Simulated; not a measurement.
A self-consistent single point of a (001) slab of AgPd (parent structure as set up here; 6 atoms in the cell) with the program.

Computed with PBE (plane waves, PAW).

```
CELL_PARAMETERS angstrom
      3.35050     0.00000     0.00000
      0.00000     3.35050     0.00000
      0.00000     0.00000    20.18080
ATOMIC_POSITIONS crystal
  Ag 0.50000 0.50000 0.29731
  Ag 0.50000 0.50000 0.45946
  Ag 0.50000 0.50000 0.62161
  Pd 0.00000 0.00000 0.37839
  Pd 0.00000 0.00000 0.54054
  Pd 0.00000 0.00000 0.70269
```

Reference input (self-consistent single point, DFT, PBE, plane waves, default PAW files): basis.ecutwfc = 30.9 Ry; kpoints.mp_grid.grid = 13 13 1; hamiltonian.xc = pbe; hamiltonian.pseudopotentials = {kind: paw} (the program's default PAW files); scf.occupations.method = cold; scf.occupations.width = 0.02 Ry; efield.axis = 3; efield.dipole_correction = true. This run's input differs from it in these lines:

Input for the program:
```diff
@@ -17,3 +17,3 @@
   mp_grid:
-    grid: [13, 13, 1]
+    grid: [16, 16, 1]
 hamiltonian:
@@ -28,3 +28,3 @@
     method: cold
-    width: 0.02 Ry
+    width: 0.0073 Ry
 output:
```

Output, abridged:

```
SCF iter   1: F=—  HF=-43688.149869 eV  |F-HF|=—  |Δ(HF+E_count)|=         —  Δρ=5.60e-3  dr2=5.01e-1  ethr=1.77e-3  p=0.007 e·Å  D=5.95e-3 V/Å  ΔV_dip=-0.12 eV  dr2_dipole=3.57e-1  V_vac-E_F(+/−)=4.69/4.80 eV  ⟨swp⟩=6.4  Hψ=11757  notcnv=0  defer=43
all-band conjugate gradients solve this SCF's bands
efield: sawtooth ramp at fractional position 0.9500 (placed from the atoms, in the widest stretch of the axis that holds none …
   [... lines left out ...]
WARN: efield: at this solve's end the planar-averaged density reaches 3.28e-5 e/Å³ inside the ramp window [0.9004, 0.0996] (bound 1e-5 e/Å³) …
SCF 1 converged in 11 iterations: F = -43688.129944 eV  dr2 = 5.31e-9
Stability not checked (fill_not_monotonic)
Free energy (F): -43688.129944 eV
Internal energy: -43688.165661 eV  (E = F + TS)
E sigma→0 (E₀):  -43688.141850 eV
Entropy (-TS):   0.035717 eV (5.953 meV/atom)
Fermi energy:    4.761099 eV
Dipole field:    D = -0.017575 V/Å  (p = -0.022003 e·Å, saw-weighted, corrected)
Work function:   Φ+ = 4.8030 eV   Φ− = 4.4483 eV
Levels:          The Fermi level and band energies are counted from a zero that moves with the ramp; work functions are not
   [... lines left out ...]
--- Forces (eV/Å), atoms counted from 1 ---
  atom   1  Ag     0.00000000     0.00000000     0.60823563
  atom   2  Ag    -0.00000000     0.00000000    -0.03120035
  atom   3  Ag     0.00000000     0.00000000     0.02553234
  atom   4  Pd    -0.00000000     0.00000000     0.04895685
  atom   5  Pd    -0.00000000     0.00000000     0.08069912
  atom   6  Pd     0.00000000     0.00000000    -0.73224182
```

The run converged in 11 iterations. Against the reference run the free energy goes down by 18.2 meV/atom and the largest force goes from 0.787 to 0.732 eV/Å.

The starting cell was generated: these elements placed on a structure prototype, without a prior relaxation; it need not be a known phase or ordering of this composition. The slab is cut from that crystal, and its faces are unrelaxed. Its lattice was rescaled in the plane by a random factor within 2.5 % of one. Spin polarisation is off.

Cost on one core of a shared machine: roughly 50 s.
